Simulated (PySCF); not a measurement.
Gas-phase reaction: CCl4 + C4H10 (isobutane) + 6 Cl → 5 CH2Cl2

Method: PySCF energies plus ideal-gas RRHO corrections (1 bar). Table values come from the NASA 1993 polynomials. † marks an energy on the PBE0/def2-TZVP geometry and frequencies; other levels use their own. 6-31G* has spherical d functions here. Open shells (unrestricted): Cl (multiplicity 2); the rest are closed-shell singlets. Spin-orbit splitting is ignored; it lowers the true energy and changes the entropy of Cl.

HF/6-31G* gives ΔH°(298 K) = -495.2 kJ.

What does ωB97M-V/def2-TZVP† give, and where does the table lie?

ωB97M-V/def2-TZVP†: -1002.8 kJ. Table: -974.0 kJ.
